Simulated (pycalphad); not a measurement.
Source of the numbers: pycalphad with the COST 507 light-alloy database (1999); pressure 1 atm. The data set is of 1999 and partly superseded. Diffusion is slow at the low end, where real alloys seldom reach equilibrium.

Molar enthalpy of Al-12.45W (at.%) in equilibrium (SER reference):

```csv
T (K),H (kJ/mol),phases
1850,55.85,liquid
1770,53.32,liquid
1690,50.79,liquid
1650,49.53,liquid
1610,48.27,liquid
1530,36.18,liquid + AL4W
1450,32.20,AL4W + liquid
1370,29.13,AL4W + liquid
1290,26.35,AL4W + liquid
1210,23.69,AL4W + liquid
1130,19.65,AL5W + liquid
1050,17.10,AL5W + liquid
970,14.54,AL5W + liquid
930,10.38,AL5W + AL12W
890,9.08,AL5W + AL12W
810,6.58,AL5W + AL12W
730,4.19,AL5W + AL12W
650,1.89,AL5W + AL12W
570,-0.35,AL5W + AL12W
```

Cooling from 1610 K to 930 K, across the freezing range, releases 37.9 kJ/mol, or 815 J/g. The slope is 32 J/(mol K) in the liquid and 33 J/(mol K) just below the solidus, where it includes any heat of precipitation. Liquidus 1603 K, solidus 969 K. Changes were sought between steps of 40 K, so a narrower field can be missed.

Database names, with the compositions (at.%) that they take in these runs: AL4W: Al 80 W 20; AL5W: Al 83 W 17; AL12W: Al 92 W 8.
